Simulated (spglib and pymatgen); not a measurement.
Space group P-6m2 (No. 187); a = b = 8.189 Å, c = 4.483 Å, α = β = 90.00°, γ = 120.00°

```tsv
atom	site	symmetry	x	y	z
Rb	1a	-6m2	0.0000	0.0000	0.0000
In	3j	mm2	0.5344	0.0688	0.0000
In	3k	mm2	0.1973	0.3947	0.5000
Au	3k	mm2	0.4112	0.2056	0.5000
Au	1c	-6m2	0.3333	0.6667	0.0000
```

In the conventional cell, repeated periodically, the Au atom at (0.4112, 0.2056, 0.5000) of the first cell is removed; no atom relaxes.

**Question.** Which space group has the crystal after this change?

**Answer.** Orthorhombic, point group mm2 (order 4, from 12), Pearson symbol oS20. (No energy is implied.) Sites in one of the equivalent settings:

Space group Amm2 (No. 38); a = 4.4828 Å, b = 8.1892 Å, c = 14.1841 Å, α = 90.00°, β = 90.00°, γ = 90.00°

```
atom  site  symmetry       x       y       z
----  ----  --------  ------  ------  ------
Rb      2a       mm2  0.0000  0.0000  0.0000
In      4d       m..  0.0000  0.1984  0.2672
In      2a       mm2  0.0000  0.0000  0.4656
In      4e       m..  0.5000  0.2960  0.0987
In      2b       mm2  0.5000  0.5000  0.3027
Au      4e       m..  0.5000  0.1916  0.3972
Au      2a       mm2  0.0000  0.0000  0.6667
```

Structure: Materials Project mp-568168, relaxed with DFT. By spglib and pymatgen, symprec 0.01 Å.
